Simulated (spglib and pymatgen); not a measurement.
An unreduced description of a crystal follows.

```xyz
10
Lattice="4.5467 0.0000 4.5467 0.0000 -4.5467 4.5467 4.5467 -4.5467 0.0000" Properties=species:S:1:pos:R:3 pbc="T T T"
Cs     4.5491    -1.8028     3.9083
Cs     4.5491    -6.3495     3.9083
F      4.2098    -4.0761     1.6349
F      2.2758    -2.1422     1.6349
F      4.8885    -4.0761     6.1816
F      6.8225    -6.0101     6.1816
F      6.8225    -4.0761     4.2476
F      2.2758    -4.0761     3.5689
K      2.2758    -4.0761     6.1816
Ni     6.8225    -4.0761     6.1816
```

**Question.** Reduce this cell to its standard setting and name the space group.

**Answer.** Cubic, point group m-3m, Pearson symbol cF40; the primitive cell holds 10 atoms. Sites, in one of the equivalent choices of origin:

Space group Fm-3m (No. 225); a = b = c = 9.0933 Å, α = β = γ = 90.00°

```json
[
 {"atom": "K", "site": "4b", "symmetry": "m-3m", "x": "0.5000", "y": "0.5000", "z": "0.5000"},
 {"atom": "Cs", "site": "8c", "symmetry": "-43m", "x": "0.2500", "y": "0.2500", "z": "0.2500"},
 {"atom": "Ni", "site": "4a", "symmetry": "m-3m", "x": "0.0000", "y": "0.0000", "z": "0.0000"},
 {"atom": "F", "site": "24e", "symmetry": "4m.m", "x": "0.0000", "y": "0.0000", "z": "0.2127"}
]
```

Coordinates from mp-557958 of the Materials Project (computed, not measured). (spglib and pymatgen; tolerance 0.01 Å.)
